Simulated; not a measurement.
A self-consistent single point of a (100) slab of LiI (cut from a parent of space group no. 225; 8 atoms in the cell) with the program.

Method of the run: PBE (plane waves, PAW).

The change in words: vacuum of 10 angstrom (first run: 14 Å); efield.axis: default → 3; efield.dipole_correction: default → true. Reference geometry:
```
CELL_PARAMETERS angstrom
      4.27807     0.00000     0.00000
     -4.27807     4.27807     0.00000
      0.00000     0.00000    23.07509
ATOMIC_POSITIONS crystal
  I  0.00000 0.00000 0.30336
  I  0.00000 0.50000 0.43445
  I  0.00000 0.00000 0.56555
  I  0.00000 0.50000 0.69664
  Li 0.00000 0.00000 0.43445
  Li 0.00000 0.50000 0.30336
  Li 0.00000 0.00000 0.69664
  Li 0.00000 0.50000 0.56555
```

Reference input (self-consistent single point, DFT, PBE, plane waves, default PAW files): basis.ecutwfc = 420 eV; kpoints.mp_grid.grid = 7 7 1; hamiltonian.xc = pbe; hamiltonian.pseudopotentials = {kind: paw} (the program's default PAW files); scf.occupations.method = fermi_dirac; scf.occupations.width = 0.05 eV. This run's input differs from it in these lines:

Input for the program:
```diff
@@ -5,12 +5,12 @@
     - [-4.27806700, 4.27806700, 0.00000000]
-    - [0.00000000, 0.00000000, 23.07509300]
+    - [0.00000000, 0.00000000, 19.07511100]
   atoms:
-    - { symbol: I, position: [0.00000000, 0.00000000, 0.30335700] }
-    - { symbol: I, position: [0.00000000, 0.50000000, 0.43445100] }
-    - { symbol: I, position: [0.00000000, 0.00000000, 0.56554900] }
-    - { symbol: I, position: [0.00000000, 0.50000000, 0.69664300] }
-    - { symbol: Li, position: [0.00000000, 0.00000000, 0.43445100] }
-    - { symbol: Li, position: [0.00000000, 0.50000000, 0.30335700] }
-    - { symbol: Li, position: [0.00000000, 0.00000000, 0.69664300] }
-    - { symbol: Li, position: [0.00000000, 0.50000000, 0.56554900] }
+    - { symbol: I, position: [0.00000000, 0.00000000, 0.26212200] }
+    - { symbol: I, position: [1.00000000, 0.50000000, 0.42070600] }
+    - { symbol: I, position: [0.00000000, 0.00000000, 0.57929400] }
+    - { symbol: I, position: [1.00000000, 0.50000000, 0.73787800] }
+    - { symbol: Li, position: [0.00000000, 0.00000000, 0.42070600] }
+    - { symbol: Li, position: [1.00000000, 0.50000000, 0.26212200] }
+    - { symbol: Li, position: [0.00000000, 0.00000000, 0.73787800] }
+    - { symbol: Li, position: [1.00000000, 0.50000000, 0.57929400] }
 basis:
@@ -22,2 +22,5 @@
   pseudopotentials: { kind: paw }
+efield:
+  axis: 3
+  dipole_correction: true
 scf:
@@ -27,3 +30,2 @@
   eigenvalues: true
-  stress: true
```

Output (repeated stretches shortened):

```
SCF iter   1: F=—  HF=-30879.745134 eV  |F-HF|=—  |Δ(HF+E_count)|=         —  Δρ=7.31e-4  dr2=4.33e-3  ethr=1.77e-3  p=0.000 e·Å  D=1.03e-13 V/Å  ΔV_dip=-0.00 eV  dr2_dipole=6.82e-8  V_vac-E_F(+/−)=3.61/3.62 eV  ⟨swp⟩=16.2  Hψ=2691  notcnv=0
all-band conjugate gradients solve this SCF's bands
efield: sawtooth ramp at fractional position 0.9500 (placed from the atoms, in the widest stretch of the axis that holds none …
   [... lines left out ...]
WARN: efield: at this solve's end the planar-averaged density reaches 3.97e-4 e/Å³ inside the ramp window [0.8976, 0.1024] (bound 1e-5 e/Å³), and -1.46e-5 e/Å³ …
SCF 1 converged in 7 iterations: F = -30879.743425 eV  dr2 = 1.44e-8
Free energy (F): -30879.743425 eV
Internal energy: -30879.743425 eV  (E = F + TS)
E sigma→0 (E₀):  -30879.743425 eV
Fermi energy:    2.433161 eV
Dipole field:    D = 0.000024 V/Å  (p = 0.000047 e·Å, saw-weighted, corrected)
Work function:   Φ+ = withheld (plateau slope 3.0e-2 eV/Å)   Φ− = withheld (plateau slope 2.6e-2 eV/Å)
Levels:          The Fermi level and band energies are counted from a zero that moves with the ramp; work functions are not
Vacuum region:   at the solve's end the planar-averaged density reaches 3.97e-4 e/Å³ inside the ramp window [0.8976, 0.1024] (bound 1e-5 e/Å³), and -1.46e-5 …
--- Forces (eV/Å), atoms counted from 1 ---
  atom   1  I     -0.00000000     0.00000000    -0.19040374
  atom   2  I      0.00000000    -0.00000000    -0.01520320
  atom   3  I     -0.00000000    -0.00000000     0.01515813
  atom   4  I      0.00000000    -0.00000000     0.19038512
  atom   5  Li    -0.00000000    -0.00000000    -0.03119213
  atom   6  Li    -0.00000000    -0.00000000     0.26525751
  atom   7  Li    -0.00000000     0.00000000    -0.26523990
  atom   8  Li    -0.00000000     0.00000000     0.03122280
```

The run converged in 7 iterations. Against the reference run the free energy hardly moves (within 1 meV/atom), the largest force stays at 0.265 eV/Å and the gap on the mesh goes from 3.979 to 3.939 eV.

The starting cell has typed, rounded lattice constants, without a prior relaxation at this level. The slab is cut from that crystal, and its faces are unrelaxed. Its lattice was rescaled by up to half a per cent. Spin-orbit coupling is off. Spin polarisation is off, though cut faces can carry moments; a gap of a slab can lie between surface states.
